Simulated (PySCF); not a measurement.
Vertical excitations of a molecule C₃H₁₀N₂Si from TDA-LC-ωPBE/def2-SVPD run with PySCF, as energy in eV (oscillator strength): 5.29 (0.003), 6.75 (0.042), 7.48 (0.421), 7.60 (0.057), 8.02 (0.036), 8.32 (0.016). Lowest triplet (TDA): 4.36 eV. The structure is a stationary point at B3LYP-D3(BJ)/def2-SVP. Other conformers were not sampled.

**Question.** Identify the compound among the candidates.
A. NC/C=N/C[SiH3]
B. C/C(CN)=N/[SiH3]
C. N[SiH](N)C1CC1
D. CC/N=C/[SiH2]N

**Answer.** A, NC/C=N/C[SiH3]
